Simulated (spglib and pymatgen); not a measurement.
**BaSrI4: one structure**

Space group P4/mmm (No. 123); a = b = 5.807 Å, c = 8.251 Å, α = β = γ = 90.00°

```json
[
 {"atom": "Ba", "site": "1c", "symmetry": "4/mmm", "x": "0.5000", "y": "0.5000", "z": "0.0000"},
 {"atom": "Sr", "site": "1b", "symmetry": "4/mmm", "x": "0.0000", "y": "0.0000", "z": "0.5000"},
 {"atom": "I", "site": "4i", "symmetry": "2mm.", "x": "0.0000", "y": "0.5000", "z": "0.2579"}
]
```

**Question.** With the formal charges Ba +2, Sr +2, I -1, give the electrostatic site potentials and the Ewald energy per formula unit.

**Answer.** Ewald energy -40.73 eV per BaSrI4 (-3929 kJ/mol). Potentials: Ba (1c) -12.98 V, Sr (1b) -13.51 V, I (4i) 7.12 V (zero of potential: the cell average). This is the point-charge term alone, without repulsion, polarisation or covalency.

The structure is the DFT-relaxed one (GGA, GGA+U or r2SCAN) of Materials Project entry mp-1178506. (spglib and pymatgen; tolerance 0.01 Å.)
